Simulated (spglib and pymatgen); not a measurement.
## AgF3 structure problem

```
CELL_PARAMETERS angstrom
      5.02700     0.00000     0.00000
     -2.51350     4.35351     0.00000
      0.00000     0.00000    15.27897
ATOMIC_POSITIONS crystal
  Ag 0.71322 0.42643 0.75000
  Ag 0.28679 0.71322 0.91667
  Ag 0.57357 0.28679 0.08333
  Ag 0.28678 0.57357 0.25000
  Ag 0.71321 0.28678 0.41667
  Ag 0.42643 0.71321 0.58333
  F  0.88563 0.55310 0.16382
  F  0.33253 0.88563 0.33049
  F  0.44690 0.33253 0.49715
  F  0.11437 0.44690 0.66382
  F  0.66747 0.11437 0.83049
  F  0.55310 0.66747 0.99715
  F  0.44690 0.11437 0.66951
  F  0.11437 0.66747 0.50285
  F  0.66747 0.55310 0.33618
  F  0.55310 0.88563 0.16951
  F  0.88563 0.33253 0.00285
  F  0.33253 0.44690 0.83618
  F  0.24605 0.00000 0.00000
  F  0.24605 0.24605 0.16667
  F  0.00000 0.24605 0.33333
  F  0.75395 0.00000 0.50000
  F  0.75395 0.75395 0.66667
  F  0.00000 0.75395 0.83333
```

Task: Compute the reciprocal basis b1, b2, b3 (a_i·b_j = 2π δ_ij).

Result: rows in 1/Å:
```
1.2499  0.7216  0.0000
0.0000  1.4432  0.0000
0.0000  0.0000  0.4112
```

Zone volume 0.7418 Å⁻³.

Task: Reduce the Γ-centred 8×8×3 Monkhorst–Pack mesh by symmetry and time reversal: how many points are left?

Result: 20 of 192.

The structure is the DFT-relaxed one (GGA, GGA+U or r2SCAN) of Materials Project entry mp-18536. (spglib and pymatgen; tolerance 0.01 Å.)
